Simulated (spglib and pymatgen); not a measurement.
PtRh: one structure

```yaml
crystal:
  lattice:
    - [1.37026, 0.79112, 4.47624]
    - [-1.37026, 0.79112, 4.47624]
    - [0.00000, -1.58224, 4.47624]
  atoms:
    - { symbol: Rh, position: [0.50000, 0.50000, 0.50000] }
    - { symbol: Pt, position: [0.00000, 0.00000, 0.00000] }
```

Task: Give the reciprocal lattice vectors (with 2π) and the volume of the Brillouin zone.

Result: rows in 1/Å:
```
 2.2927   1.3237   0.4679
-2.2927   1.3237   0.4679
 0.0000  -2.6474   0.4679
```

Zone volume 8.520 Å⁻³.

Task: How many irreducible k-points remain of a Γ-centred 10×10×10 mesh, with time reversal?

Result: 116 of 1000.

Task: Give a standard band path and its points in this reciprocal basis.

Result: Several could match; the one computed here: the path of Hinuma et al. (seekpath, lattice type hR1): Γ–T, T–H_2, H_0–L, L–Γ, Γ–S_0, S_2–F, F–Γ.

```tsv
point	k1	k2	k3
Γ	0.0000	0.0000	0.0000
T	0.5000	0.5000	0.5000
H_2	0.8125	0.1875	0.5000
H_0	0.5000	-0.1875	0.1875
L	0.5000	0.0000	0.0000
S_0	0.3437	-0.3437	0.0000
S_2	0.6563	0.0000	0.3437
F	0.5000	0.0000	0.5000
```

Coordinates from mp-1219734 of the Materials Project (computed, not measured). (spglib and pymatgen; tolerance 0.01 Å.)
